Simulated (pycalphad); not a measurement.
CALPHAD calculation (pycalphad, COST 507 light-alloy database (1999)), 1 atm. The data set is of 1999 and partly superseded. Amounts are mole fractions of atoms.

Give the equilibrium state of Al-11.5Fe-0.53Mn (at.%) at 1050 K.

liquid, fraction 0.557, with 2.4 Fe, 0.25 Mn at.%; AL13FE4, fraction 0.443, with 23.0 Fe, 0.88 Mn at.%.

Give the equilibrium state of Al-11.5Fe-0.53Mn (at.%) at 525 K.

AL13FE4, fraction 0.496, with 22.7 Fe, 0.85 Mn at.%; fcc, fraction 0.479, with <0.01 Fe, <0.01 Mn at.%; AL6MN, fraction 0.026, with 10.0 Fe, 4.3 Mn at.%.

Database names, with the compositions (at.%) that they take in these runs: AL13FE4: Al 76 Fe 23 Mn 0; AL6MN: Al 86 Fe 10 Mn 4.
